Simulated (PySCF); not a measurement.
PySCF input for C₂H₂, SMILES [C]=C (connectivity only; charge and spin as stated), neutral, multiplicity 1, PBE/def2-TZVPD. Geometry optimised at PBE0-D3(BJ)/def2-TZVPD. The isomer is the one that the SMILES or the coordinates give; other isomers of the formula were not compared.

```python
import numpy as np
from pyscf import gto, scf, dft, lo
from pyscf.data import radii
from pyscf.prop.polarizability import rks as pol

mol = gto.M(
    atom='''
    C     0.00000000    0.00000000   -0.47469812
    C     0.00000000    0.00000000    0.81579055
    H     0.00000000   -0.94009642   -1.02327729
    H     0.00000000    0.94009642   -1.02327729
    ''',
    basis='def2-TZVPD',
    charge=0,
    spin=0,
    symmetry=True,
    max_memory=1600,
    verbose=4,
)
mf = dft.RKS(mol, xc='pbe').density_fit(auxbasis='def2-universal-jkfit')
mf.grids.level = 3
mf.conv_tol = 1e-10
mf.max_cycle = 100
mf.kernel()
mf.analyze()

dm = mf.make_rdm1()
dma, dmb = (dm[0], dm[1]) if dm.ndim == 3 else (dm / 2, dm / 2)
S, Zs, sl = mol.intor('int1e_ovlp'), mol.atom_charges(), mol.aoslice_by_atom()[:, 2:]
def atom_sum(d, blocks=sl):
    return np.array([d[p0:p1].sum() for p0, p1 in blocks])
pop = {'Mulliken': (atom_sum(np.diag(dma @ S)), atom_sum(np.diag(dmb @ S)))}
for name, c in (('lowdin', lo.orth_ao(mol, 'lowdin', pre_orth_ao=None)), ('meta_lowdin', lo.orth_ao(mol, 'meta_lowdin'))):
    c = S @ c
    pop[name] = (atom_sum(np.diag(c.T @ dma @ c)), atom_sum(np.diag(c.T @ dmb @ c)))
orbo = mf.mo_coeff[:, mf.mo_occ > 0]
c = S @ lo.vec_lowdin(lo.iao.iao(mol, orbo), S)
ref = lo.iao.reference_mol(mol).aoslice_by_atom()[:, 2:]
pop['IAO'] = (atom_sum(np.diag(c.T @ dma @ c), ref), atom_sum(np.diag(c.T @ dmb @ c), ref))
for name, (a, b) in pop.items():
    print(name, 'charges', (Zs - a - b).round(4), 'spin', (a - b).round(4))
PS, RS = (dma + dmb) @ S, (dma - dmb) @ S
mayer = np.array([[(PS[a:b, c:d] * PS[c:d, a:b].T + RS[a:b, c:d] * RS[c:d, a:b].T).sum() for c, d in sl] for a, b in sl])
c = S @ lo.orth_ao(mol, 'lowdin', pre_orth_ao=None)
wa, wb = c.T @ dma @ c, c.T @ dmb @ c
wiberg = np.array([[2 * (wa[a:b, e:f]**2 + wb[a:b, e:f]**2).sum() for e, f in sl] for a, b in sl])
for i in range(mol.natm):
    for j in range(i):
        if max(mayer[i, j], wiberg[i, j]) > 0.1:
            print(f'bond order {mol.atom_symbol(j)}{j + 1}-{mol.atom_symbol(i)}{i + 1}: Mayer {mayer[i, j]:.3f}, Wiberg (Lowdin) {wiberg[i, j]:.3f}')
# multipoles about the centre of nuclear charge
Zn = np.array([gto.charge(mol.atom_pure_symbol(i)) for i in range(mol.natm)])
O = Zn @ mol.atom_coords() / Zn.sum()
R = mol.atom_coords() - O
with mol.with_common_orig(O):
    r, rr = mol.intor('int1e_r'), mol.intor('int1e_rr').reshape(3, 3, mol.nao, mol.nao)
dip = (Zs @ R - np.einsum('xij,ij->x', r, dma + dmb)) * 2.541746473
q2 = np.einsum('a,ax,ay->xy', Zs, R, R) - np.einsum('xyij,ij->xy', rr, dma + dmb)
quad = (1.5 * q2 - 0.5 * np.trace(q2) * np.eye(3)) * 1.3450342
print('dipole / D', dip.round(4), 'traceless quadrupole (Buckingham) / D A', quad.round(4))
# charges fitted to the electrostatic potential on shells of 1.4 to 2.0 van der Waals radii
rv = radii.VDW[Zn]
leb = dft.LebedevGrid.MakeAngularGrid(50)[:, :3]
pts = np.vstack([p for s in (1.4, 1.6, 1.8, 2.0) for i in range(mol.natm) for p in [mol.atom_coord(i) + s * rv[i] * leb]
                 for p in [p[(np.linalg.norm(p[:, None] - mol.atom_coords(), axis=2) >= s * rv - 1e-6).all(1)]]])
A = 1 / np.linalg.norm(pts[:, None] - mol.atom_coords(), axis=2)
V = A @ Zs - np.hstack([np.einsum('gij,ij->g', mol.intor('int1e_grids', grids=p), dma + dmb) for p in np.array_split(pts, 40)])
n = mol.natm
esp = np.linalg.solve(np.block([[A.T @ A, np.ones((n, 1))], [np.ones((1, n)), np.zeros((1, 1))]]), np.r_[A.T @ V, mol.charge])[:n]
print('ESP charges', esp.round(4))
p = pol.Polarizability(mf)
p.max_cycle_cphf = 60
try:
    alpha = p.polarizability()
except RuntimeError as err:
    print('polarisability failed:', err)
```

Output:

```
PySCF version 2.14.0

[INPUT] verbose = 4
[INPUT] num. atoms = 4
[INPUT] num. electrons = 14
[INPUT] charge = 0
[INPUT] spin (= nelec alpha-beta = 2S) = 0
[INPUT] symmetry True subgroup None
[INPUT] Mole.unit = angstrom
[INPUT] Symbol           X                Y                Z      unit          X                Y                Z       unit  Magmom
[INPUT]  1 C      0.000000000000   0.000000000000  -0.474698120000 AA    0.000000000000   0.000000000000  -0.897049438646 Bohr   0.0
[INPUT]  2 C      0.000000000000   0.000000000000   0.815790550000 AA    0.000000000000   0.000000000000   1.541620714508 Bohr   0.0
[INPUT]  3 H      0.000000000000  -0.940096420000  -1.023277290000 AA    0.000000000000  -1.776524764484  -1.933713827587 Bohr   0.0
[INPUT]  4 H      0.000000000000   0.940096420000  -1.023277290000 AA    0.000000000000   1.776524764484  -1.933713827587 Bohr   0.0

nuclear repulsion = 23.9521995284318
point group symmetry = C2v
symmetry origin: [ 0.00000000e+00  0.00000000e+00 -6.34413157e-17]
symmetry axis x: [1. 0. 0.]
symmetry axis y: [0. 1. 0.]
symmetry axis z: [0. 0. 1.]
num. orbitals of irrep A1 = 41
num. orbitals of irrep A2 = 10
num. orbitals of irrep B1 = 18
num. orbitals of irrep B2 = 23
number of shells = 36
number of NR pGTOs = 126
number of NR cGTOs = 92
basis = def2-TZVPD
ecp = {}


[settings echo left out]
init E= -77.2172515007048
HOMO (A1) = -0.305305664346704  LUMO (B2) = -0.164417757447575  gap/eV = 3.83376
cycle= 1 E= -77.1497854288905  delta_E= 0.0675  |g|= 0.355  |ddm|= 1.56
HOMO (B1) = -0.215602910602222  LUMO (B2) = -0.119336568131619  gap/eV = 2.61954
cycle= 2 E= -77.1119396599489  delta_E= 0.0378  |g|= 0.506  |ddm|= 0.815
HOMO (A1) = -0.237683336598884  LUMO (B2) = -0.135778784212231  gap/eV = 2.77296
cycle= 3 E= -77.1720454205143  delta_E= -0.0601  |g|= 0.157  |ddm|= 0.401
HOMO (A1) = -0.259859490446775  LUMO (B2) = -0.151678489092501  gap/eV = 2.94375
cycle= 4 E= -77.1795684583149  delta_E= -0.00752  |g|= 0.0269  |ddm|= 0.164
HOMO (A1) = -0.2562768036723  LUMO (B2) = -0.147079157349257  gap/eV = 2.97142
cycle= 5 E= -77.1797812582882  delta_E= -0.000213  |g|= 0.00211  |ddm|= 0.0267
HOMO (A1) = -0.25586042018552  LUMO (B2) = -0.146909778711252  gap/eV = 2.96470
cycle= 6 E= -77.1797828208463  delta_E= -1.56e-06  |g|= 0.000132  |ddm|= 0.00286
HOMO (A1) = -0.255877379148732  LUMO (B2) = -0.146912168953892  gap/eV = 2.96509
cycle= 7 E= -77.1797828249383  delta_E= -4.09e-09  |g|= 2.63e-05  |ddm|= 0.000257
HOMO (A1) = -0.255871786105828  LUMO (B2) = -0.146908955388651  gap/eV = 2.96503
cycle= 8 E= -77.1797828251167  delta_E= -1.78e-10  |g|= 4.32e-06  |ddm|= 4.46e-05
HOMO (A1) = -0.255872491442002  LUMO (B2) = -0.146909480489343  gap/eV = 2.96503
cycle= 9 E= -77.1797828251231  delta_E= -6.34e-12  |g|= 5.68e-07  |ddm|= 5.84e-06
HOMO (A1) = -0.255872500204767  LUMO (B2) = -0.146909451756696  gap/eV = 2.96504
Extra cycle  E= -77.1797828251223  delta_E= 7.96e-13  |g|= 1.39e-06  |ddm|= 1.38e-06
converged SCF energy = -77.1797828251223
**** SCF Summaries ****
Total Energy =                         -77.179782825122260
Nuclear Repulsion Energy =              23.952199528431752
One-electron Energy =                 -150.087893336665587
Two-electron Energy =                   48.955910983111579
Two-electron Coulomb Energy =           60.286822867029855
DFT Exchange-Correlation Energy =      -11.330911883918279
HOMO-LUMO gap [eV] =                     2.965035573236416
Wave-function symmetry = A1
occupancy for each irrep:     A1   A2   B1   B2
                               5    0    1    1
**** MO energy ****
MO #1 (A1 #1), energy= -9.95041853686321 occ= 2
MO #2 (A1 #2), energy= -9.89644903822651 occ= 2
MO #3 (A1 #3), energy= -0.720559080766961 occ= 2
MO #4 (A1 #4), energy= -0.495846592760415 occ= 2
MO #5 (B2 #1), energy= -0.435575132935183 occ= 2
MO #6 (B1 #1), energy= -0.273503493673006 occ= 2
MO #7 (A1 #5), energy= -0.255872500204767 occ= 2
MO #8 (B2 #2), energy= -0.146909451756696 occ= 0
MO #9 (B1 #2), energy= -0.0329394459747001 occ= 0
MO #10 (A1 #6), energy= -0.00049148495197926 occ= 0
MO #11 (A1 #7), energy= 0.0481724677269391 occ= 0
MO #12 (B2 #3), energy= 0.0591973172156967 occ= 0
MO #13 (A1 #8), energy= 0.0860816031356109 occ= 0
MO #14 (A1 #9), energy= 0.121976455388708 occ= 0
MO #15 (B1 #3), energy= 0.130247710145683 occ= 0
MO #16 (A2 #1), energy= 0.134422999022722 occ= 0
MO #17 (B2 #4), energy= 0.161713224261201 occ= 0
MO #18 (B1 #4), energy= 0.196136748796488 occ= 0
MO #19 (B2 #5), energy= 0.204081424474841 occ= 0
MO #20 (A1 #10), energy= 0.209196925635644 occ= 0
MO #21 (A1 #11), energy= 0.213067631372551 occ= 0
MO #22 (A1 #12), energy= 0.243478392056545 occ= 0
MO #23 (A2 #2), energy= 0.256127471263472 occ= 0
MO #24 (B1 #5), energy= 0.278186470727987 occ= 0
MO #25 (B2 #6), energy= 0.280978434952098 occ= 0
MO #26 (A1 #13), energy= 0.298799215657894 occ= 0
MO #27 (A1 #14), energy= 0.32628153643082 occ= 0
MO #28 (B1 #6), energy= 0.347638424081825 occ= 0
MO #29 (A2 #3), energy= 0.382572576559326 occ= 0
MO #30 (B2 #7), energy= 0.38788747473476 occ= 0
MO #31 (A1 #15), energy= 0.40188794008494 occ= 0
MO #32 (B2 #8), energy= 0.417149043145513 occ= 0
MO #33 (A1 #16), energy= 0.43603669892051 occ= 0
MO #34 (A1 #17), energy= 0.45028643465958 occ= 0
MO #35 (B1 #7), energy= 0.507628443847065 occ= 0
MO #36 (B2 #9), energy= 0.524226452577721 occ= 0
MO #37 (A1 #18), energy= 0.539565687078429 occ= 0
MO #38 (B2 #10), energy= 0.634294202168008 occ= 0
MO #39 (A1 #19), energy= 0.637899625409315 occ= 0
MO #40 (A1 #20), energy= 0.711295869462578 occ= 0
MO #41 (A2 #4), energy= 0.711878428518154 occ= 0
MO #42 (A1 #21), energy= 0.802596178486674 occ= 0
MO #43 (B1 #8), energy= 0.803696393783071 occ= 0
MO #44 (A2 #5), energy= 0.913718038762932 occ= 0
MO #45 (B2 #11), energy= 0.975554597761926 occ= 0
MO #46 (A1 #22), energy= 0.997908151271901 occ= 0
MO #47 (A1 #23), energy= 1.05885041187942 occ= 0
MO #48 (B2 #12), energy= 1.08175723114441 occ= 0
MO #49 (B1 #9), energy= 1.09274407231185 occ= 0
MO #50 (A1 #24), energy= 1.2792935524965 occ= 0
MO #51 (B1 #10), energy= 1.36910744992753 occ= 0
MO #52 (A1 #25), energy= 1.4975300862434 occ= 0
MO #53 (B2 #13), energy= 1.54930143911952 occ= 0
MO #54 (B1 #11), energy= 1.68519925737134 occ= 0
MO #55 (A1 #26), energy= 1.68963127303153 occ= 0
MO #56 (B2 #14), energy= 1.69983577886572 occ= 0
MO #57 (B1 #12), energy= 1.79863718340933 occ= 0
MO #58 (A1 #27), energy= 1.82209070995843 occ= 0
MO #59 (A2 #6), energy= 1.85886251720787 occ= 0
MO #60 (A1 #28), energy= 1.89569763157796 occ= 0
MO #61 (B2 #15), energy= 1.98964833683056 occ= 0
MO #62 (A1 #29), energy= 2.18338978084447 occ= 0
MO #63 (A1 #30), energy= 2.31434249845816 occ= 0
MO #64 (B2 #16), energy= 2.3817327269657 occ= 0
MO #65 (B2 #17), energy= 2.47101981436404 occ= 0
MO #66 (B1 #13), energy= 2.51460697700807 occ= 0
MO #67 (B1 #14), energy= 2.54870415743562 occ= 0
MO #68 (A1 #31), energy= 2.59865457731579 occ= 0
MO #69 (B2 #18), energy= 2.61514370238662 occ= 0
MO #70 (A2 #7), energy= 2.66061609104627 occ= 0
MO #71 (A1 #32), energy= 2.81078430455151 occ= 0
MO #72 (B2 #19), energy= 2.89762808174643 occ= 0
MO #73 (A1 #33), energy= 2.91208036322899 occ= 0
MO #74 (B1 #15), energy= 3.00277659956371 occ= 0
MO #75 (A2 #8), energy= 3.00880497885847 occ= 0
MO #76 (A2 #9), energy= 3.06731219666348 occ= 0
MO #77 (A1 #34), energy= 3.12620231249199 occ= 0
MO #78 (B1 #16), energy= 3.13684120883884 occ= 0
MO #79 (B2 #20), energy= 3.17160714862219 occ= 0
MO #80 (B1 #17), energy= 3.3990177703793 occ= 0
MO #81 (A1 #35), energy= 3.41546747688107 occ= 0
MO #82 (A2 #10), energy= 3.49722261966527 occ= 0
MO #83 (A1 #36), energy= 3.62333128215045 occ= 0
MO #84 (B2 #21), energy= 3.65598000518584 occ= 0
MO #85 (B2 #22), energy= 4.02998934297455 occ= 0
MO #86 (A1 #37), energy= 4.17089633803432 occ= 0
MO #87 (B1 #18), energy= 4.35978049248261 occ= 0
MO #88 (B2 #23), energy= 4.41362097042463 occ= 0
MO #89 (A1 #38), energy= 4.48204401941988 occ= 0
MO #90 (A1 #39), energy= 4.63263232829453 occ= 0
MO #91 (A1 #40), energy= 21.5740528588347 occ= 0
MO #92 (A1 #41), energy= 22.3511007565097 occ= 0
 ** Mulliken pop on meta-lowdin orthogonal AOs  **
 ** Mulliken pop  **
pop of  0 C 1s            1.99984
pop of  0 C 2s            1.00784
pop of  0 C 3s            0.00810
pop of  0 C 4s            0.00208
pop of  0 C 5s            0.00050
pop of  0 C 6s            0.00013
pop of  0 C 2px           1.11456
pop of  0 C 2py           1.10198
pop of  0 C 2pz           1.09129
pop of  0 C 3px           0.00074
pop of  0 C 3py           0.00351
pop of  0 C 3pz           0.00763
pop of  0 C 4px           0.00009
pop of  0 C 4py           0.00036
pop of  0 C 4pz           0.00069
pop of  0 C 3dxy          0.00000
pop of  0 C 3dyz          0.00029
pop of  0 C 3dz^2         0.00310
pop of  0 C 3dxz          0.00064
pop of  0 C 3dx2-y2       0.00197
pop of  0 C 4dxy         -0.00000
pop of  0 C 4dyz          0.00010
pop of  0 C 4dz^2         0.00012
pop of  0 C 4dxz          0.00023
pop of  0 C 4dx2-y2       0.00014
pop of  0 C 5dxy         -0.00000
pop of  0 C 5dyz          0.00000
pop of  0 C 5dz^2         0.00035
pop of  0 C 5dxz          0.00012
pop of  0 C 5dx2-y2       0.00023
pop of  0 C 4f-3          0.00053
pop of  0 C 4f-2         -0.00000
pop of  0 C 4f-1          0.00036
pop of  0 C 4f+0          0.00185
pop of  0 C 4f+1          0.00030
pop of  0 C 4f+2          0.00072
pop of  0 C 4f+3          0.00024
pop of  1 C 1s            1.99987
pop of  1 C 2s            1.58731
pop of  1 C 3s            0.01832
pop of  1 C 4s            0.00060
pop of  1 C 5s            0.00023
pop of  1 C 6s            0.00013
pop of  1 C 2px           0.87752
pop of  1 C 2py           0.17083
pop of  1 C 2pz           1.34721
pop of  1 C 3px           0.00001
pop of  1 C 3py           0.00356
pop of  1 C 3pz           0.00320
pop of  1 C 4px           0.00070
pop of  1 C 4py           0.00000
pop of  1 C 4pz           0.00326
pop of  1 C 3dxy          0.00000
pop of  1 C 3dyz          0.00019
pop of  1 C 3dz^2         0.00885
pop of  1 C 3dxz          0.00270
pop of  1 C 3dx2-y2       0.00010
pop of  1 C 4dxy          0.00000
pop of  1 C 4dyz          0.00029
pop of  1 C 4dz^2         0.00042
pop of  1 C 4dxz          0.00000
pop of  1 C 4dx2-y2       0.00001
pop of  1 C 5dxy          0.00000
pop of  1 C 5dyz          0.00010
pop of  1 C 5dz^2         0.00036
pop of  1 C 5dxz          0.00007
pop of  1 C 5dx2-y2       0.00001
pop of  1 C 4f-3          0.00000
pop of  1 C 4f-2         -0.00000
pop of  1 C 4f-1          0.00000
pop of  1 C 4f+0          0.00061
pop of  1 C 4f+1          0.00002
pop of  1 C 4f+2          0.00003
pop of  1 C 4f+3          0.00001
pop of  2 H 1s            0.79666
pop of  2 H 2s            0.00705
pop of  2 H 3s            0.00312
pop of  2 H 2px           0.00084
pop of  2 H 2py           0.00063
pop of  2 H 2pz           0.00081
pop of  2 H 3px           0.00019
pop of  2 H 3py           0.00048
pop of  2 H 3pz           0.00165
pop of  3 H 1s            0.79666
pop of  3 H 2s            0.00705
pop of  3 H 3s            0.00312
pop of  3 H 2px           0.00084
pop of  3 H 2py           0.00063
pop of  3 H 2pz           0.00081
pop of  3 H 3px           0.00019
pop of  3 H 3py           0.00048
pop of  3 H 3pz           0.00165
 [note: PySCF takes these on meta-Lowdin orbitals]
 ** Mulliken atomic charges  **
charge of    0C =     -0.35063
charge of    1C =     -0.02653
charge of    2H =      0.18858
charge of    3H =      0.18858
Dipole moment(X, Y, Z, Debye):  0.00000,  0.00000, -2.58044
Mulliken charges [-0.322  -0.1154  0.2187  0.2187] spin [0. 0. 0. 0.]
lowdin charges [-0.1781  0.0664  0.0558  0.0558] spin [0. 0. 0. 0.]
meta_lowdin charges [-0.3506 -0.0265  0.1886  0.1886] spin [0. 0. 0. 0.]
IAO charges [-0.4199 -0.0217  0.2208  0.2208] spin [0. 0. 0. 0.]
bond order C1-C2: Mayer 2.079, Wiberg (Lowdin) 2.761
bond order C1-H3: Mayer 0.858, Wiberg (Lowdin) 0.894
bond order C2-H3: Mayer 0.148, Wiberg (Lowdin) 0.344
bond order C1-H4: Mayer 0.858, Wiberg (Lowdin) 0.894
bond order C2-H4: Mayer 0.148, Wiberg (Lowdin) 0.344
bond order H3-H4: Mayer 0.007, Wiberg (Lowdin) 0.124
dipole / D [ 0.      0.     -2.5804] traceless quadrupole (Buckingham) / D A [[-1.8687  0.      0.    ]
 [ 0.      3.8282  0.    ]
 [ 0.      0.     -1.9595]]
ESP charges [-0.3052 -0.198   0.2516  0.2516]
Isotropic polarizability 24.9213342486
Polarizability anisotropy 9.43102000507
```

The calculation finished and met its thresholds.
